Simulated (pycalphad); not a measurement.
An equivalent pycalphad script:

```python
from pycalphad import Database, equilibrium, calculate, variables as v
import numpy as np
db = Database('COST507.tdb')
comps = ['CU', 'AL', 'VA']
phases = ['ALCU_DELTA', 'ALCU_EPSILON', 'ALCU_ETA', 'ALCU_PRIME', 'ALCU_THETA', 'ALCU_ZETA', 'BCC_A2', 'FCC_A1', 'GAMMA_D83', 'GAMMA_H', 'LIQUID']
eq = equilibrium(db, comps, phases, {v.X('AL'): 0.0102, v.T: np.arange(1500, 499, -50), v.P: 101325, v.N: 1}, output=['HM', 'SM'])
```

All values are pycalphad results on the COST 507 light-alloy database (1999) (1 atm), not direct measurements. These are 1990s assessments: newer ones move some temperatures and phases. Amounts are mole fractions of atoms. Diffusion is slow at the low end, where real alloys seldom reach equilibrium.

Results at three of the temperatures:

```
T = 1500.00 K, P = 101325 Pa, N = 1 mol of atoms
G = -84940 J/mol, H = 46007 J/mol, S = 87.30 J/(mol K)  (SER reference)
chemical potentials (J/mol): Cu -83599, Al -215086
phase             fraction      x(Cu)      x(Al)
LIQUID              1.0000     0.9898     0.0102
```

```
T = 1250.00 K, P = 101325 Pa, N = 1 mol of atoms
G = -64851 J/mol, H = 25213 J/mol, S = 72.05 J/(mol K)  (SER reference)
chemical potentials (J/mol): Cu -63572, Al -188918
phase             fraction      x(Cu)      x(Al)
FCC_A1              1.0000     0.9898     0.0102
```

```
T = 550.00 K, P = 101325 Pa, N = 1 mol of atoms
G = -21493 J/mol, H = 5533 J/mol, S = 49.14 J/(mol K)  (SER reference)
chemical potentials (J/mol): Cu -20435, Al -124223
phase             fraction      x(Cu)      x(Al)
FCC_A1              1.0000     0.9898     0.0102
```

Changes of the phase set, refined by bisection:

```
T (K)   phases above  phases below
------  ------------  ------------
1358.4        liquid           fcc
```

FCC_A1 is fcc.
